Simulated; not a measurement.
This cell was written in a non-standard basis with a shifted origin.

```cif
data_GeSe
_chemical_formula_sum 'Ge1 Se1'
_space_group_name_H-M_alt 'P 1'
_space_group_IT_number 1
_cell_length_a 4.15407
_cell_length_b 10.38936
_cell_length_c 7.29629
_cell_angle_alpha 18.326
_cell_angle_beta 28.573
_cell_angle_gamma 33.522
loop_
_space_group_symop_operation_xyz
  'x, y, z'
loop_
_atom_site_label
_atom_site_type_symbol
_atom_site_fract_x
_atom_site_fract_y
_atom_site_fract_z
_atom_site_occupancy
Ge1 Ge 0.18049 0.73142 0.77095 1
Se1 Se 0.18049 0.19652 0.77095 1
```

### Question
Determine the space group and list the independent atoms.

### Answer
Trigonal, point group 3m, Pearson symbol hR2; the primitive cell holds 2 atoms. Sites, in one of the equivalent choices of origin:

Space group R3m, hexagonal axes (No. 160); a = b = 3.974 Å, c = 10.389 Å, α = β = 90.00°, γ = 120.00°

```csv
atom,site,symmetry,x,y,z
Ge,3a,3m,0.0000,0.0000,0.2326
Se,3a,3m,0.0000,0.0000,0.7674
```

Relaxed structure: PBE, not spin-polarised, no dispersion term. The cell is a decorated prototype, which may or may not be a known phase. Analysis: spglib and pymatgen, 0.01 Å.
